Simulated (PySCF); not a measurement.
Gas-phase reaction: InH₂Cl + 2 Cl = InHCl₂ + HCl

Computed with PySCF and rigid-rotor harmonic-oscillator thermochemistry at 1 bar. † marks an energy on the PBE0/def2-TZVP geometry and frequencies. MP2 and CCSD(T) freeze the core. Open shells (unrestricted): Cl (multiplicity 2); the rest are closed-shell singlets. Spin-orbit splitting is ignored; it lowers the true energy and changes the entropy of Cl. B3LYP is the form with VWN-RPA correlation. In: scalar-relativistic def2 core potential, no spin-orbit coupling. InH₂Cl, InHCl₂: computed as isolated molecules; such fragments, hydroxides, amides, oligomers or adducts are transient or little studied in the gas. MP2 isn't extrapolated to the basis-set limit. CCSD(T) isn't extrapolated to the basis-set limit.

B3LYP/def2-TZVP† gives ΔH°(298 K) = -500 kJ.

Problem. What do CCSD(T)/def2-TZVPP†, BLYP/def2-TZVP†, MP2/def2-SVP† give?

Solution. CCSD(T)/def2-TZVPP†: -510 kJ; BLYP/def2-TZVP†: -499 kJ; MP2/def2-SVP†: -503 kJ. For scale, ΔH°(298 K) is -500 kJ at this level, -530 kJ at ωB97M-V/def2-TZVP†, and runs from -608 to -380 kJ over the 18 levels computed.
